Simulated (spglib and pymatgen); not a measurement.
# CsBeAsO4 in Pna2₁

Space group Pna2₁ (No. 33); a = 9.4369 Å, b = 8.8496 Å, c = 5.1726 Å, α = β = γ = 90.00°

| atom | site | symmetry | x | y | z |
|---|---|---|---|---|---|
| Cs | 4a | 1 | 0.0059 | 0.1818 | 0.4977 |
| Be | 4a | 1 | 0.1701 | 0.4049 | 0.9991 |
| As | 4a | 1 | 0.3257 | 0.0859 | 0.0003 |
| O | 4a | 1 | 0.0002 | 0.3762 | 0.0154 |
| O | 4a | 1 | 0.2237 | 0.5387 | 0.1960 |
| O | 4a | 1 | 0.2410 | 0.2447 | 0.0919 |
| O | 4a | 1 | 0.2223 | 0.4452 | 0.7054 |

Question: Do the factor-group analysis of the Γ-point phonons.

Answer: Point group mm2, 28 atoms in the primitive cell, 84 modes. Γ = 21A1 + 21A2 + 21B1 + 21B2. Acoustic: A1 + B1 + B2. IR active: 20A1 + 20B1 + 20B2. Raman active: 20A1 + 21A2 + 20B1 + 20B2. Silent: none. (Labels as in phonopy's character tables, standard setting.)

Coordinates from mp-9113 of the Materials Project (computed, not measured). Worked out with spglib and pymatgen to 0.01 Å.
